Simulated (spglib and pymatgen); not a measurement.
Given:

```
RbHg5Cl11
1.0
    5.89804    -7.15408     0.00000
    5.89804     7.15408     0.00000
   -3.16071     0.00000     5.81847
Rb Hg Cl
1 5 11
Direct
  0.00000   0.00000   0.00000
  0.01657   0.35217   0.68480
  0.98343   0.64783   0.31520
  0.64783   0.98343   0.31520
  0.35217   0.01657   0.68480
  0.50000   0.50000   0.00000
  0.65019   0.65019   0.38829
  0.34981   0.34981   0.61171
  0.14029   0.70249   0.69803
  0.85971   0.29751   0.30197
  0.29751   0.85971   0.30197
  0.70249   0.14029   0.69803
  0.00000   0.00000   0.50000
  0.83118   0.58242   0.92873
  0.16882   0.41758   0.07127
  0.41758   0.16882   0.07127
  0.58242   0.83118   0.92873
```

Question: Determine the space group and list the independent atoms.

Answer: Monoclinic, point group 2/m, Pearson symbol mS34; the primitive cell holds 17 atoms. Sites, in one of the equivalent choices of origin:

Space group C2/m (No. 12); a = 11.7961 Å, b = 14.3082 Å, c = 6.6215 Å, α = 90.00°, β = 118.51°, γ = 90.00°

```tsv
atom	site	symmetry	x	y	z
Rb	2a	2/m	0.0000	0.0000	0.0000
Hg	8j	1	0.3156	0.3322	0.3152
Hg	2b	2/m	0.0000	0.5000	0.0000
Cl	4i	m	0.3498	0.0000	0.6117
Cl	8j	1	0.0786	0.2189	0.3020
Cl	2c	2/m	0.5000	0.5000	0.5000
Cl	8j	1	0.2932	0.1244	0.0713
```

The structure is the DFT-relaxed one (GGA, GGA+U or r2SCAN) of Materials Project entry mp-1209214. Analysis: spglib and pymatgen, 0.01 Å.
